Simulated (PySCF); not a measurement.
The scaffold formyl-X carries different groups X. All species are isolated molecules in the gas phase. One relaxed conformer stands for each flexible species; it need not be the lowest. Strings in code marks are SMILES. All members: neutral, multiplicity 1. Level: M06-2X/def2-TZVP // B3LYP-D3(BJ)/def2-TZVP (PySCF), beside PBE-D3(BJ)/def2-TZVP // B3LYP-D3(BJ)/def2-TZVP (PySCF) at the same geometries. Delta-SCF ions had no search for a lower state.  The removal energy is E(N − 1 electrons) − E(N electrons) at the parent's geometry.

| species | vertical ionisation energy (Delta-SCF), PBE (eV) | vertical ionisation energy (Delta-SCF), M06-2X (eV) |
|---|---|---|
| `NC(=O)C=O` (H–N–C–O torsion -180°, O–C–C–O torsion -180°) | 9.47 | 10.35 |
| `CCC=O` (C–C–C–O torsion 124°) | 9.63 | 10.07 |
| `N#CCC=O` (C–C–C–O torsion 148°) | 10.44 | 11.07 |
| `C=O` | 10.72 | 10.97 |
| `COC=O` (C–O–C–O torsion 0°) | 10.78 | withheld |
| `N#CC=O` | 11.50 | 12.02 |

Fit y = a + b·x, y being the vertical ionisation energy (Delta-SCF) at the first level, to the 5 complete rows by least squares, with x = the PBE value in eV. Give a, b and the rms residual, and predict the withheld value.

Means of the 5 rows: x̄ = 10.352, ȳ = 10.896 eV. Σ(x − x̄)² = 2.7603 and Σ(x − x̄)(y − ȳ) = 2.4108, so b = 0.873 and a = ȳ − b·x̄ = 1.859 eV. The rms residual is 0.186 eV. At x = 10.78 the line gives 11.27 eV. The run for `COC=O` (C–O–C–O torsion 0°) gave 11.17 eV, so the line is off by 0.10 eV, within twice the rms residual.

Codes: PySCF.
